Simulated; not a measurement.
Reaction (SMILES): C[Si](C)(P)[PH-] -> [CH2-][Si](C)(P)P

Quantity: isomerisation energy (enthalpy at 298 K), in kcal/mol. Conventions: 6-31G* and kin with 6d, 5d where marked; no dispersion term unless named; LANL2DZ with its own core potentials from Na on; 6-311+G** with 5d, 6d on Na to Ar; valence correlation only; non-relativistic; no spin-orbit coupling. CBS(X,Y): correlation extrapolated as X^-3; Hartree-Fock from the larger set. [CCSD(T)-MP2]/basis is that difference in the basis named. First-principles rows: single points at B3LYP-D3(BJ) geometries, with unscaled harmonic terms from B3LYP/6-31G* at its own minima. Sets without +, aug- or the D of def2-TZVPD hold no diffuse functions, which anions need.

Coupled cluster is a level with limits of its own, used here on species with T1 under 0.025 (0.045 for open shells) and stable references: RI-MP2/CBS(aug-cc-pV(T+d)Z,aug-cc-pV(Q+d)Z)+[CCSD(T)-MP2]/aug-cc-pV(T+d)Z.

Value to compare with, RI-MP2/CBS(aug-cc-pV(T+d)Z,aug-cc-pV(Q+d)Z)+[CCSD(T)-MP2]/aug-cc-pV(T+d)Z: 29.1 kcal/mol.

```
level             program  isomerisation energy (enthalpy at 298 K) (kcal/mol)  difference
----------------  -------  ---------------------------------------------------  ----------
B3LYP/STO-3G      unnamed                                                 26.4        -2.7
B3LYP/3-21G       unnamed                                                 39.5        10.4
B3LYP/LANL2DZ     unnamed                                                 35.7         6.6
B3LYP/6-31G       unnamed                                                 40.2        11.1
B3LYP/6-31G*      unnamed                                                 32.9         3.8
B3LYP/6-31+G*     unnamed                                                 30.4         1.3
B3LYP/6-31G**     unnamed                                                 32.5         3.4
B3LYP/def2-SVP    unnamed                                                 28.8        -0.3
B3LYP/cc-pVDZ     unnamed                                                 29.9         0.8
B3LYP/6-311+G**   unnamed                                                 29.0        -0.1
B3LYP/def2-TZVPD  unnamed                                                 27.6        -1.5
```

Among the 10 habitual levels, B3LYP/6-31G lies farthest from RI-MP2/CBS(aug-cc-pV(T+d)Z,aug-cc-pV(Q+d)Z)+[CCSD(T)-MP2]/aug-cc-pV(T+d)Z (11.1 kcal/mol); 7 of 10 lie above it, and their mean absolute difference is 4.0 kcal/mol, the median 3.0. One case shows no general order.

The sets are all those run for this method; left out are runs that failed, that the program found above a lower state of the same kind, or whose <S^2> lies over 0.5 above the pure value.
